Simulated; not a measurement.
# Mg on Ir(111): change of the work function, part 2 of 5

Wanted: Δφ(θ) for Mg/Ir(111), starting from the top site.

Plane-wave DFT, PBE, built-in PAW (the session's first sound run).

So far, work function, upper face (eV): step 2 (the clean slab) 5.50.

### Step 3. The covered slab, k-mesh 5×5×1, coverage 0.111 ML

System of this step: Mg/Ir(111). The cell holds 37 atoms: 36 Ir and 1 Mg. Cell: a = 8.146 Å, b = 8.146 Å, c = 27.598 Å, α = 90.0°, β = 90.0°, γ = 60.0°. Vacuum lies along c.

The clean slab as it ended is repeated in the plane and the adsorbate is set on one face; the cell's size fixes the coverage, and the k-mesh shrinks with it to keep the sampling density about even. Adsorbate and upper layers relax, since the dipole depends on the height.

Input file input.yaml:

```yaml
crystal:
  lattice:
    - [8.1458701194, 0.0, 0.0]
    - [4.0729350597, 7.0545304593, 0.0]
    - [0.0, 0.0, 27.5978267582]
  atoms:
    - { symbol: Ir, position: [0.0, 0.0, 0.3261126348] }
    - { symbol: Ir, position: [0.1111111111, 0.1111111111, 0.4064459543] }
    - { symbol: Ir, position: [0.2222222222, 0.2222222222, 0.4866901589] }
    - { symbol: Ir, position: [0.0, 0.0, 0.5665963083] }
    - { symbol: Ir, position: [0.0, 0.3333333333, 0.3261126348] }
    - { symbol: Ir, position: [0.1111111111, 0.4444444444, 0.4064459543] }
    - { symbol: Ir, position: [0.2222222222, 0.5555555556, 0.4866901589] }
    - { symbol: Ir, position: [0.0, 0.3333333333, 0.5665963083] }
    - { symbol: Ir, position: [0.0, 0.6666666667, 0.3261126348] }
    - { symbol: Ir, position: [0.1111111111, 0.7777777778, 0.4064459543] }
    - { symbol: Ir, position: [0.2222222222, 0.8888888889, 0.4866901589] }
    - { symbol: Ir, position: [0.0, 0.6666666667, 0.5665963083] }
    - { symbol: Ir, position: [0.3333333333, 0.0, 0.3261126348] }
    - { symbol: Ir, position: [0.4444444444, 0.1111111111, 0.4064459543] }
    - { symbol: Ir, position: [0.5555555556, 0.2222222222, 0.4866901589] }
    - { symbol: Ir, position: [0.3333333333, 0.0, 0.5665963083] }
    - { symbol: Ir, position: [0.3333333333, 0.3333333333, 0.3261126348] }
    - { symbol: Ir, position: [0.4444444444, 0.4444444444, 0.4064459543] }
    - { symbol: Ir, position: [0.5555555556, 0.5555555556, 0.4866901589] }
    - { symbol: Ir, position: [0.3333333333, 0.3333333333, 0.5665963083] }
    - { symbol: Ir, position: [0.3333333333, 0.6666666667, 0.3261126348] }
    - { symbol: Ir, position: [0.4444444444, 0.7777777778, 0.4064459543] }
    - { symbol: Ir, position: [0.5555555556, 0.8888888889, 0.4866901589] }
    - { symbol: Ir, position: [0.3333333333, 0.6666666667, 0.5665963083] }
    - { symbol: Ir, position: [0.6666666667, 0.0, 0.3261126348] }
    - { symbol: Ir, position: [0.7777777778, 0.1111111111, 0.4064459543] }
    - { symbol: Ir, position: [0.8888888889, 0.2222222222, 0.4866901589] }
    - { symbol: Ir, position: [0.6666666667, 0.0, 0.5665963083] }
    - { symbol: Ir, position: [0.6666666667, 0.3333333333, 0.3261126348] }
    - { symbol: Ir, position: [0.7777777778, 0.4444444444, 0.4064459543] }
    - { symbol: Ir, position: [0.8888888889, 0.5555555556, 0.4866901589] }
    - { symbol: Ir, position: [0.6666666667, 0.3333333333, 0.5665963083] }
    - { symbol: Ir, position: [0.6666666667, 0.6666666667, 0.3261126348] }
    - { symbol: Ir, position: [0.7777777778, 0.7777777778, 0.4064459543] }
    - { symbol: Ir, position: [0.8888888889, 0.8888888889, 0.4866901589] }
    - { symbol: Ir, position: [0.6666666667, 0.6666666667, 0.5665963083] }
    - { symbol: Mg, position: [0.0, 0.0, 0.6738873652] }
kpoints:
  mp_grid: { grid: [5, 5, 1] }
hamiltonian:
  xc: pbe
scf:
  occupations: { method: fermi_dirac, width: 0.1 }
  convergence: { dr2_threshold: 1.0e-08 }
efield:
  axis: 3
  dipole_correction: true
  ramp_position: 0.97
  ramp_width: 0.06
relax:
  f_tol: 0.02
  max_steps: 60
  constraints:
    - { sites: [0, 1, 4, 5, 8, 9, 12, 13, 16, 17, 20, 21, 24, 25, 28, 29, 32, 33] }
output:
  bader: true
  write_potential: true
  write_density: true
  volumetric_format: npy
```

The run is started by

```
> dft run input.yaml --threads 4 --pin off --max-ram 12288MiB --backend cpu --events-out ev --progress --plain --runs-dir out
```

Numbers of over 12 decimals in the logs are rounded to 6 here.

What it wrote:

```text
[...]
Crystal: 37 atoms, lattice volume = 1585.917 Å³
Basis set: ecut = 420 eV, 31083 PW (Γ), exchange–correlation on 120×120×384 points (8 copies of the dense FFT grid, shifted against one another)
Bands: 374, of which v1, the nominal top of the filled ones, is band 311 counted from 1 (310 counted from 0)
Symmetry: 6 space group operations
[...]
k-points: 5 of 25 (time reversal used)
[...]
SCF iter   1: F=—  HF=-431579.452451 eV  |F-HF|=—  |Δ(HF+E_count)|=         —  Δρ=8.08e-3  dr2=1.12e1  ethr=1.77e-3  p=0.478 e·Å  D=5.45e-2 V/Å  ΔV_dip=-1.50 eV  dr2_dipole=1.75e0  V_vac-E_F(+/−)=3.70/5.20 eV  ⟨swp⟩=12.0  Hψ=8086  notcnv=0  defer=71
[...]
SCF iter  11: F=-431579.316292 eV  HF=-431579.316292 eV  |F-HF|=2.33e-9  |Δ(HF+E_count)|=   9.94e-8  Δρ=3.67e-7  dr2=4.53e-9  ethr=1.61e-12  p=0.525 e·Å  D=5.99e-2 V/Å  ΔV_dip=-1.65 eV  dr2_dipole=2.29e-11  V_vac-E_F(+/−)=3.85/5.50 eV  ⟨swp⟩=11.4  Hψ=13201  notcnv=0
SCF 1 converged in 11 iterations: F = -431579.316292 eV  dr2 = 4.53e-9
[...]
relax step   1: F+E_penalty+E_count = -431579.31629193 eV  Δ(F+E_penalty+E_count) = +0.000e0 eV  max|allowed force component| = 1.234e0 eV/Å  Δτ_max = 0.0000 Å  (11 SCF iters, accepted)
[...]
SCF iter  11: F=-431579.532991 eV  HF=-431579.532991 eV  |F-HF|=2.44e-9  |Δ(HF+E_count)|=   3.51e-8  Δρ=2.25e-7  dr2=2.20e-9  ethr=1.61e-12  p=0.553 e·Å  D=6.31e-2 V/Å  ΔV_dip=-1.74 eV  dr2_dipole=1.50e-10  V_vac-E_F(+/−)=3.76/5.51 eV  ⟨swp⟩=10.8  Hψ=12236  notcnv=0
SCF 2 converged in 11 iterations: F = -431579.532991 eV  dr2 = 2.20e-9
relax step   2: F+E_penalty+E_count = -431579.53299114 eV  Δ(F+E_penalty+E_count) = -2.167e-1 eV  max|allowed force component| = 1.191e0 eV/Å  Δτ_max = 0.1946 Å  (11 SCF iters, accepted)
SCF iter   1: F=—  HF=-431579.799388 eV  |F-HF|=—  |Δ(HF+E_count)|=         —  Δρ=2.98e-3  dr2=4.58e-1  ethr=3.74e-4  p=0.553 e·Å  D=6.31e-2 V/Å  ΔV_dip=-1.74 eV  dr2_dipole=5.52e-3  V_vac-E_F(+/−)=3.77/5.51 eV  ⟨swp⟩=9.8  Hψ=4202  notcnv=0  defer=67
[...]
SCF iter  11: F=-431579.747274 eV  HF=-431579.747274 eV  |F-HF|=2.20e-8  |Δ(HF+E_count)|=   1.83e-8  Δρ=2.38e-7  dr2=1.46e-9  ethr=1.61e-12  p=0.603 e·Å  D=6.88e-2 V/Å  ΔV_dip=-1.90 eV  dr2_dipole=5.79e-11  V_vac-E_F(+/−)=3.61/5.51 eV  ⟨swp⟩=10.4  Hψ=12807  notcnv=0
SCF 3 converged in 11 iterations: F = -431579.747274 eV  dr2 = 1.46e-9
relax step   3: F+E_penalty+E_count = -431579.74727383 eV  Δ(F+E_penalty+E_count) = -2.143e-1 eV  max|allowed force component| = 3.926e-1 eV/Å  Δτ_max = 0.1950 Å  (11 SCF iters, accepted)
[...]
relax step   4: F+E_penalty+E_count = -431579.78569306 eV  Δ(F+E_penalty+E_count) = -3.842e-2 eV  max|allowed force component| = 3.274e-1 eV/Å  Δτ_max = 0.1973 Å  (10 SCF iters, accepted)
[...]
relax step   5: F+E_penalty+E_count = -431579.79244706 eV  Δ(F+E_penalty+E_count) = -6.754e-3 eV  max|allowed force component| = 8.438e-2 eV/Å  Δτ_max = 0.0540 Å  (9 SCF iters, accepted)
SCF iter   1: F=—  HF=-431579.790300 eV  |F-HF|=—  |Δ(HF+E_count)|=         —  Δρ=2.96e-4  dr2=9.20e-3  ethr=6.99e-6  p=0.606 e·Å  D=6.91e-2 V/Å  ΔV_dip=-1.91 eV  dr2_dipole=3.87e-3  V_vac-E_F(+/−)=3.60/5.50 eV  ⟨swp⟩=4.6  Hψ=3260  notcnv=0  defer=26
[...]
SCF iter   9: F=-431579.793214 eV  HF=-431579.793214 eV  |F-HF|=0.00e0  |Δ(HF+E_count)|=   7.39e-9  Δρ=1.96e-7  dr2=2.91e-9  ethr=1.61e-12  p=0.608 e·Å  D=6.94e-2 V/Å  ΔV_dip=-1.91 eV  dr2_dipole=5.17e-10  V_vac-E_F(+/−)=3.59/5.50 eV  ⟨swp⟩=10.6  Hψ=12343  notcnv=0
SCF 6 converged in 9 iterations: F = -431579.793214 eV  dr2 = 2.91e-9
relax step   6: F+E_penalty+E_count = -431579.79321414 eV  Δ(F+E_penalty+E_count) = -7.671e-4 eV  max|allowed force component| = 1.180e-2 eV/Å  Δτ_max = 0.0154 Å  (9 SCF iters, accepted)
NSCF: frozen V_eff on 5 k-points
[...]
WARN: The output density's exchange-correlation potential varies sharply where the density is thin. Do not read a vacuum level from v_tot or v_xc, or from such a field of the output density. On a cell that repeats whose density bears no net charge and no dipole along the vacuum's axis use v_es (v_loc + v_h of the components); under efield.dipole_correction with no amplitude use v_es + v_field, which holds any externa [...]
SCF converged after 9 iterations
Free energy (F): -431579.793214 eV
[...]
Internal energy: -431578.439074 eV  (E = F + TS)
E sigma→0 (E₀):  -431579.116144 eV
Entropy (-TS):   -1.354140 eV (-36.598 meV/atom)
Fermi energy:    5.344197 eV
Dipole field:    D = 0.069391 V/Å  (p = 0.608167 e·Å, saw-weighted, corrected)
Work function:   Φ+ = 3.5887 eV   Φ− = 5.5037 eV
[...]
--- Forces (eV/Å), atoms counted from 1 ---
  atom   1  Ir    -0.00000000     0.00000000     0.11413400
  atom   2  Ir     0.03860863     0.02229070    -0.13325248
  atom   3  Ir    -0.00106332    -0.00061391    -0.00237045
  atom   4  Ir     0.00000000    -0.00000000     0.01180367
  atom   5  Ir    -0.01619695    -0.00580073     0.13132964
  atom   6  Ir    -0.02466006     0.01423749    -0.12018149
  atom   7  Ir     0.00000000     0.00122782    -0.00237045
  atom   8  Ir    -0.00268217     0.00037345     0.00939446
  atom   9  Ir    -0.00307490     0.01692734     0.13132964
  atom  10  Ir     0.00000000    -0.04458140    -0.13325248
  atom  11  Ir     0.00507548    -0.00293033     0.00041898
  atom  12  Ir    -0.00166450     0.00213610     0.00939446
  atom  13  Ir    -0.01312206    -0.01112661     0.13132964
  atom  14  Ir    -0.00000000    -0.02847499    -0.12018149
  atom  15  Ir     0.00106332    -0.00061391    -0.00237045
  atom  16  Ir    -0.00101767    -0.00250955     0.00939446
  atom  17  Ir    -0.00000000     0.00000000     0.15646303
  atom  18  Ir     0.02466006     0.01423749    -0.12018149
  atom  19  Ir     0.00125867     0.00072669    -0.00305198
  atom  20  Ir     0.00000000    -0.00000000     0.00910300
  atom  21  Ir     0.00307490     0.01692734     0.13132964
  atom  22  Ir     0.11479560    -0.06627727    -0.17521253
  atom  23  Ir     0.00000000    -0.00145338    -0.00305198
  atom  24  Ir     0.00166450     0.00213610     0.00939446
  atom  25  Ir     0.01312206    -0.01112661     0.13132964
  atom  26  Ir    -0.03860863     0.02229070    -0.13325248
  atom  27  Ir    -0.00000000     0.00586066     0.00041898
  atom  28  Ir     0.00101767    -0.00250955     0.00939446
  atom  29  Ir     0.01619695    -0.00580073     0.13132964
  atom  30  Ir    -0.00000000     0.13255454    -0.17521253
  atom  31  Ir    -0.00125867     0.00072669    -0.00305198
  atom  32  Ir     0.00268217     0.00037345     0.00939446
  atom  33  Ir     0.00000000     0.00000000     0.16570810
  atom  34  Ir    -0.11479560    -0.06627727    -0.17521253
  atom  35  Ir    -0.00507548    -0.00293033     0.00041898
  atom  36  Ir    -0.00000000    -0.00000000    -0.00570780
  atom  37  Mg     0.00000000    -0.00000000     0.00508096
  max |Σ_I F_I| component: 2.03e-5 eV/Å
--- Band table (eV; the first three rows and the last of 5) ---
  k-point 0: bands = [... 307 lower, 5.0760, 5.1191, 5.1531, 5.1597, 5.3351, 5.3351, 5.3433, 5.3481, ... 59 higher]
  k-point 1: bands = [... 307 lower, 5.0403, 5.2684, 5.2797, 5.3871, 5.3985, 5.4320, 5.4343, 5.4522, ... 59 higher]
  k-point 2: bands = [... 307 lower, 5.0890, 5.0986, 5.2760, 5.3809, 5.4255, 5.4420, 5.4481, 5.4536, ... 59 higher]
  k-point 4: bands = [... 307 lower, 5.1881, 5.3065, 5.3189, 5.3679, 5.4460, 5.4582, 5.4666, 5.4929, ... 59 higher]
--- Relaxed structure (6 steps of the walk, 6 accepted, 0 SCFs on fresh bases) ---
  F+E_penalty+E_count = -431579.79321414 eV   max|allowed force component| = 1.180e-2 eV/Å
  atoms:
    - { symbol: Ir, position: [0.0, 0.0, 0.326113] }
    - { symbol: Ir, position: [0.111111, 0.111111, 0.4064459543] }
    - { symbol: Ir, position: [0.222049, 0.222049, 0.486917] }
    - { symbol: Ir, position: [0, 0, 0.565239] }
    - { symbol: Ir, position: [0.0, 0.3333333333, 0.326113] }
    - { symbol: Ir, position: [0.111111, 0.444444, 0.4064459543] }
    - { symbol: Ir, position: [0.222049, 0.555901, 0.486917] }
    - { symbol: Ir, position: [-9.785297626851985e-5, 0.334549, 0.567070] }
    - { symbol: Ir, position: [5.551115123125783e-17, 0.666667, 0.326113] }
    - { symbol: Ir, position: [0.111111, 0.777778, 0.4064459543] }
    - { symbol: Ir, position: [0.222692, 0.888654, 0.486445] }
    - { symbol: Ir, position: [-9.785297626846434e-5, 0.665549, 0.567070] }
    - { symbol: Ir, position: [0.3333333333, 0.0, 0.326113] }
    - { symbol: Ir, position: [0.444444, 0.111111, 0.4064459543] }
    - { symbol: Ir, position: [0.555901, 0.222049, 0.486917] }
    - { symbol: Ir, position: [0.334549, -9.785297626851712e-5, 0.567070] }
    - { symbol: Ir, position: [0.333333, 0.333333, 0.326113] }
    - { symbol: Ir, position: [0.444444, 0.444444, 0.4064459543] }
    - { symbol: Ir, position: [0.555335, 0.555335, 0.487031] }
    - { symbol: Ir, position: [0.333333, 0.333333, 0.566757] }
    - { symbol: Ir, position: [0.333333, 0.666667, 0.326113] }
    - { symbol: Ir, position: [0.444444, 0.777778, 0.4064459543] }
    - { symbol: Ir, position: [0.555335, 0.889331, 0.487031] }
    - { symbol: Ir, position: [0.334549, 0.665549, 0.567070] }
    - { symbol: Ir, position: [0.6666666667, 0.0, 0.326113] }
    - { symbol: Ir, position: [0.7777777778, 0.111111, 0.4064459543] }
    - { symbol: Ir, position: [0.888654, 0.222692, 0.486445] }
    - { symbol: Ir, position: [0.665549, -9.785297626851712e-5, 0.567070] }
    - { symbol: Ir, position: [0.666667, 0.3333333333, 0.326113] }
    - { symbol: Ir, position: [0.7777777778, 0.444444, 0.4064459543] }
    - { symbol: Ir, position: [0.889331, 0.555335, 0.487031] }
    - { symbol: Ir, position: [0.665549, 0.334549, 0.567070] }
    - { symbol: Ir, position: [0.666667, 0.666667, 0.326113] }
    - { symbol: Ir, position: [0.777778, 0.777778, 0.4064459543] }
    - { symbol: Ir, position: [0.888654, 0.888654, 0.486445] }
    - { symbol: Ir, position: [0.666667, 0.666667, 0.566926] }
    - { symbol: Mg, position: [0, 0, 0.654020] }
--- Bader charges: 37 sites ---
  site symbol  charge [e]  shift [e]
     0     Ir     -0.0633     0.0000
     1     Ir      0.0635     0.0000
     2     Ir      0.0625     0.0000
     3     Ir     -0.6365     0.0009
     4     Ir     -0.0634     0.0000
     5     Ir      0.0631     0.0000
     6     Ir      0.0625     0.0000
     7     Ir     -0.1230     0.0000
     8     Ir     -0.0634     0.0000
     9     Ir      0.0635     0.0000
    10     Ir      0.0506     0.0000
    11     Ir     -0.1229     0.0000
    12     Ir     -0.0634     0.0000
    13     Ir      0.0632     0.0000
    14     Ir      0.0625     0.0000
    15     Ir     -0.1229     0.0000
    16     Ir     -0.0621     0.0000
    17     Ir      0.0631     0.0000
    18     Ir      0.0637     0.0000
    19     Ir     -0.0810     0.0000
    20     Ir     -0.0634     0.0000
    21     Ir      0.0599     0.0000
    22     Ir      0.0637     0.0000
    23     Ir     -0.1229     0.0000
    24     Ir     -0.0634     0.0000
    25     Ir      0.0635     0.0000
    26     Ir      0.0506     0.0000
    27     Ir     -0.1229     0.0000
    28     Ir     -0.0634     0.0000
    29     Ir      0.0599     0.0000
    30     Ir      0.0636     0.0000
    31     Ir     -0.1229     0.0000
    32     Ir     -0.0610     0.0000
    33     Ir      0.0599     0.0000
    34     Ir      0.0506     0.0000
    35     Ir     -0.0843     0.0000
    36     Mg      1.0163     0.0010
  estimated error of the sums over rays = 7.3e-4 e
```

Elapsed: 17 min, on 4 threads of Arm Neoverse V1, shared host; peak memory 8.3 GiB.

Step by step:

```
step  energy less that of the first step (eV)  largest force component (eV/Å)
   1                                   0.0000                          1.2341
   2                                  -0.2167                          1.1906
   3                                  -0.4310                          0.3926
   4                                  -0.4694                          0.3274
   5                                  -0.4762                          0.0844
   6                                  -0.4769                          0.0118
```

Forces are held to the 6 operations that the run works with; a distortion that breaks them can't arise in this run.

The atoms that moved most (Å):

```
atom      dx      dy      dz  length
Mg37   0.000   0.000  -0.548   0.548
 Ir4   0.000   0.000  -0.037   0.037
Ir32  -0.004   0.009   0.013   0.016
Ir12  -0.005  -0.008   0.013   0.016
Ir16   0.010  -0.001   0.013   0.016
Ir28  -0.010  -0.001   0.013   0.016
 Ir8   0.004   0.009   0.013   0.016
Ir24   0.005  -0.008   0.013   0.016
```

The relaxed structure:

```xyz
37
Lattice="8.1459 0.0000 0.0000 4.0729 7.0545 0.0000 0.0000 0.0000 27.5978" Properties=species:S:1:pos:R:3
Ir    0.0000    0.0000    9.0000
Ir    1.3576    0.7838   11.2170
Ir    2.7132    1.5665   13.4378
Ir    0.0000    0.0000   15.5994
Ir    1.3576    2.3515    9.0000
Ir    2.7153    3.1353   11.2170
Ir    4.0729    3.9216   13.4378
Ir    1.3618    2.3601   15.6499
Ir    2.7153    4.7030    9.0000
Ir    4.0729    5.4869   11.2170
Ir    5.4334    6.2690   13.4248
Ir    2.7099    4.6951   15.6499
Ir    2.7153    0.0000    9.0000
Ir    4.0729    0.7838   11.2170
Ir    5.4327    1.5665   13.4378
Ir    2.7248   -0.0007   15.6499
Ir    4.0729    2.3515    9.0000
Ir    5.4306    3.1353   11.2170
Ir    6.7855    3.9176   13.4410
Ir    4.0729    2.3515   15.6413
Ir    5.4306    4.7030    9.0000
Ir    6.7882    5.4869   11.2170
Ir    8.1459    6.2738   13.4410
Ir    5.4359    4.6951   15.6499
Ir    5.4306    0.0000    9.0000
Ir    6.7882    0.7838   11.2170
Ir    8.1459    1.5710   13.4248
Ir    5.4211   -0.0007   15.6499
Ir    6.7882    2.3515    9.0000
Ir    8.1459    3.1353   11.2170
Ir    9.5062    3.9176   13.4410
Ir    6.7841    2.3601   15.6499
Ir    8.1459    4.7030    9.0000
Ir    9.5035    5.4869   11.2170
Ir   10.8583    6.2690   13.4248
Ir    8.1459    4.7030   15.6459
Mg    0.0000    0.0000   18.0495
```

Numbers from this step:

```
energy at zero smearing        : -431579.1161 eV
work function, upper face      : 3.589 eV
work function, lower face      : 5.504 eV
dipole along the normal        : 0.6082 e·Å
step between the vacuum levels : -1.915 eV
```

Running mean over 2.217 Å of the planar mean; the ramp of the sawtooth is left out. The electron's electrostatic potential energy less the Fermi level by z:

```
z (Å)  electron's electrostatic potential energy less the Fermi level (eV)
    4                                                                 5.50
    5                                                                 5.50
    6                                                                 5.43
    7                                                                 4.27
    8                                                                -5.49
    9                                                                -12.7
   10                                                                -13.3
   11                                                                -13.5
   12                                                                -13.6
   13                                                                -13.6
   14                                                                -13.5
   15                                                                -13.3
   16                                                                -11.8
   17                                                                -1.95
   18                                                                 2.67
   19                                                                 2.88
   20                                                                 3.46
   21                                                                 3.57
   22                                                                 3.59
   23                                                                 3.59
   24                                                                 3.59
```

The relaxation took 6 steps and lowered the energy by 0.48 eV; the largest force on the free atoms ends at 0.012 eV/Å.

The covered face has 3.59 eV, -1.91 eV against the clean one; the bare back face has moved by +0.00 eV, a measure of how thin the slab is.

[end of part 2 of 5]

[Logs are printed without paths, hosts, clocks, repeated set-up lines and the standing remarks that a program may print on its own settings, such as how far it seeks lower states.]

[Hosts, paths, dates, database ids (printed as entryN), source tags and the programs' standing remarks are cut or masked in the printed files.]

[Maps of the electrostatic potential energy from the program leave out the sawtooth potential of an applied field or a dipole correction, so their vacuum need not be flat; planar profiles and work functions include it.]
